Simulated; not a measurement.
A relaxation of cell and atoms of MoS2 (P6_3/mmc, 6 atoms in the cell) with the program.

Computed with PBE (plane waves, PAW).

The change in words: atoms on their sites; basis.ecutwfc: 30.9 Ry → 21.7 Ry; relax: default → cell and atoms. Reference geometry:
```xyz
6
Lattice="1.5721 -2.7230 0.0000 1.5721 2.7230 0.0000 0.0000 0.0000 12.2385" Properties=species:S:1:pos:R:3 pbc="T T T"
Mo     1.5721     0.9077     3.1096
Mo     1.5721    -0.9077     9.1789
S      1.5721     0.9077    10.7576
S      1.5721    -0.9077     4.6384
S      1.5721    -0.9077     1.4809
S      1.5721     0.9077     7.6001
```

Reference input (self-consistent single point, DFT, PBE, plane waves, default PAW files): basis.ecutwfc = 30.9 Ry; kpoints.mp_grid.grid = 9 9 2; hamiltonian.xc = pbe; hamiltonian.pseudopotentials = {kind: paw} (the program's default PAW files); scf.occupations.method = fermi_dirac; scf.occupations.width = 0.0007 Ry. This run's input differs from it in these lines:

Input for the program:
```diff
@@ -6,3 +6,3 @@
   atoms:
-    - { symbol: Mo, position: [0.333333, 0.666667, 0.254085] }
+    - { symbol: Mo, position: [0.333333, 0.666667, 0.250000] }
     - { symbol: Mo, position: [0.666667, 0.333333, 0.750000] }
@@ -13,3 +13,3 @@
 basis:
-  ecutwfc: 30.9 Ry
+  ecutwfc: 21.7 Ry
 kpoints:
@@ -21,2 +21,4 @@
   occupations: { method: fermi_dirac, width: 0.0007 Ry }
+relax:
+  cell: {}
 output:
```

Output (repeated stretches shortened):

```
   [... SCF lines of the steps left out ...]
relax step   1: F+E_penalty+E_count = -13525.28776575 eV  Δ(F+E_penalty+E_count) = +0.000e0 eV  max|allowed force component| = 1.661e-1 eV/Å  Δτ_max = 0.0000 Å  P = +3.436 GPa  Ω = 104.780 Å³  (6 SCF iters, dr2 threshold 1.00e-7 eV, accepted)
relax step   2: F+E_penalty+E_count = -13524.96659739 eV  Δ(F+E_penalty+E_count) = +3.212e-1 eV  max|allowed force component| = 5.936e-1 eV/Å  Δτ_max = 0.1376 Å  P = -3.177 GPa  Ω = 117.472 Å³  energy of the carried Pulay correction = -2.211e-1 eV  [...]
   [... lines left out ...]
relax step  41: F+E_penalty+E_count = -13525.43727688 eV  Δ(F+E_penalty+E_count) = +1.210e-3 eV  max|allowed force component| = 5.257e-5 eV/Å  Δτ_max = 0.0006 Å  P = +0.000 GPa  Ω = 126.935 Å³  energy of the carried Pulay correction = -4.173e-3 eV  [...]
relax step  42: F+E_penalty+E_count = -13525.44130451 eV  Δ(F+E_penalty+E_count) = -4.028e-3 eV  max|allowed force component| = 6.247e-4 eV/Å  Δτ_max = 0.0000 Å  P = -0.000 GPa  Ω = 126.935 Å³  stress off target by 4.01e-2 GPa  SCF on the basis [...]
basis re-selected at this cell: Δ(F+E_penalty+E_count) = -4.028e-3 eV, ΔP = -0.001 GPa vs the last step
the relaxation is at rest under the 24 symmetry operations that the run kept from its start: a minimum is not shown …
Free energy (F): -13525.441305 eV
Internal energy: -13525.441305 eV  (E = F + TS)
E sigma→0 (E₀):  -13525.441305 eV
Fermi energy:    8.658211 eV
--- Forces (eV/Å), atoms counted from 1 ---
  atom   1  Mo     0.00000000    -0.00000000     0.00000000
  atom   2  Mo    -0.00000000     0.00000000     0.00000000
   [... lines left out ...]
  cell:  # Å, volume = 126.9353 Å³
   [... lines left out ...]
    - { symbol: S, position: [0.3333333333333333, 0.6666666666666667, 0.8583606608748313] }
    - { symbol: S, position: [0.6666666666666667, 0.3333333333333333, 0.3583606608748311] }
    - { symbol: S, position: [0.6666666666666667, 0.3333333333333333, 0.1416393391251688] }
    - { symbol: S, position: [0.3333333333333333, 0.6666666666666667, 0.641639339125169] }
```

The run converged. 

Summary of the result:
Free energy E − TS (on the zero of these files): -13525.4413 eV
Top of the valence band (on the code's own zero): 7.97 eV
Gap on the k-point mesh: 1.39 eV
Pressure: 0.00 GPa
Final cell: a = 3.1877 Å, b = 3.1877 Å, c = 14.4239 Å, α = 90.00°, β = 90.00°, γ = 120.00°
Final volume per atom: 21.16 Å³
Relaxation steps: 42

The starting cell has typed, rounded lattice constants, without a prior relaxation at this level. Its lattice was rescaled by up to half a per cent. The relaxation keeps the symmetry of its start, so its end need not be a minimum. The program's pressure includes its estimate of the finite-basis (Pulay) stress. Without the estimate this run gives -2.41 GPa. The cutoff lies below the one recommended for these files. One axis grew by 18 %: without a dispersion term the functional hardly binds the layers.

Cost on one core of a shared machine: roughly 2 min.
